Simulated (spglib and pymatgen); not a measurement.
**LuBi$_{2}$ClO$_{4}$ in P4/mmm**

Space group P4/mmm (No. 123); a = 3.8571 Å, b = 3.8571 Å, c = 9.0152 Å, α = 90.00°, β = 90.00°, γ = 90.00°

```csv
atom,site,symmetry,x,y,z
Lu,1a,4/mmm,0.0000,0.0000,0.0000
Bi,2h,4mm,0.5000,0.5000,0.2757
Cl,1b,4/mmm,0.0000,0.0000,0.5000
O,4i,2mm.,0.0000,0.5000,0.1484
```

In a 2×2×2 supercell of the conventional cell, repeated periodically, the Lu atom at (0.0000, 0.0000, 0.0000) of the first cell is removed; no atom relaxes.

### Question
Give the symmetry of the changed crystal and its independent sites.

### Answer
Tetragonal, point group 4/mmm (order 16, from 16), Pearson symbol tP63. Geometry alone; nothing is said of energy. Sites in one of the equivalent settings:

Space group P4/mmm (No. 123); a = b = 7.714 Å, c = 18.030 Å, α = β = γ = 90.00°

```
atom  site  symmetry       x       y       z
----  ----  --------  ------  ------  ------
Lu      1b     4/mmm  0.0000  0.0000  0.5000
Lu      2f      mmm.  0.0000  0.5000  0.0000
Lu      2e      mmm.  0.0000  0.5000  0.5000
Lu      1c     4/mmm  0.5000  0.5000  0.0000
Lu      1d     4/mmm  0.5000  0.5000  0.5000
Bi      8r       ..m  0.2500  0.2500  0.1379
Bi      8r       ..m  0.2500  0.2500  0.3621
Cl      2g       4mm  0.0000  0.0000  0.2500
Cl      4i      2mm.  0.0000  0.5000  0.2500
Cl      2h       4mm  0.5000  0.5000  0.2500
O       8s       .m.  0.0000  0.2500  0.4258
O       8s       .m.  0.0000  0.2500  0.0742
O       8t       .m.  0.2500  0.5000  0.4258
O       8t       .m.  0.2500  0.5000  0.0742
```

The structure is the DFT-relaxed one (GGA, GGA+U or r2SCAN) of Materials Project entry mp-550805. Analysis: spglib and pymatgen, 0.01 Å.
